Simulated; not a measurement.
**Convergence study of the SCF threshold for MgSe (I4mm, 2 atoms in the cell)**

```yaml
crystal:
  lattice:
    - [0.00000, 2.74365, 2.74365]
    - [2.74365, 0.00000, 2.74365]
    - [2.74365, 2.74365, 0.00000]
  atoms:
    - { symbol: Mg, position: [0.00911, 0.00911, 0.99089] }
    - { symbol: Se, position: [0.50000, 0.50000, 0.50000] }
```

Computed with PBE, PAW files (plane waves).

Base settings: basis.ecutwfc = 420 eV; kpoints.mp_grid.grid = 8 8 8; hamiltonian.xc = pbe; hamiltonian.pseudopotentials = {kind: paw} (the program's default PAW files); scf.occupations.method = fermi_dirac; scf.occupations.width = 0.02 eV.

The mesh stays at the base's, so the ladder's end is converged at best in this setting alone.

Only quantities that move along the ladder and can be compared are tabulated.

The count of work is k-points × plane waves × bands × iterations; it is no time. 

The starting cell has typed, rounded lattice constants, without a prior relaxation at this level. Its lattice was rescaled by up to half a per cent. One atom was moved a little off its site on purpose.

```tsv
scf.convergence.dr2_threshold	gap on the mesh (eV)	count of work / last
0.1 eV	1.740	0.30
0.01 eV	1.794	0.40
0.001 eV	1.790	0.50
0.0001 eV	1.790	0.60
1e-05 eV	1.790	0.60
1e-06 eV	1.790	0.60
1e-07 eV	1.791	0.70
1e-08 eV	1.791	0.70
1e-10 eV	1.791	0.90
1e-12 eV	1.791	1.0
```

Coarsest scf.convergence.dr2_threshold that holds the gap on the mesh within 0.02 eV of the last step, with all finer ones: 0.01 eV, at 0.40 of the last step's count of work; the step before is off by 0.051 eV.

Keys are those of the program.
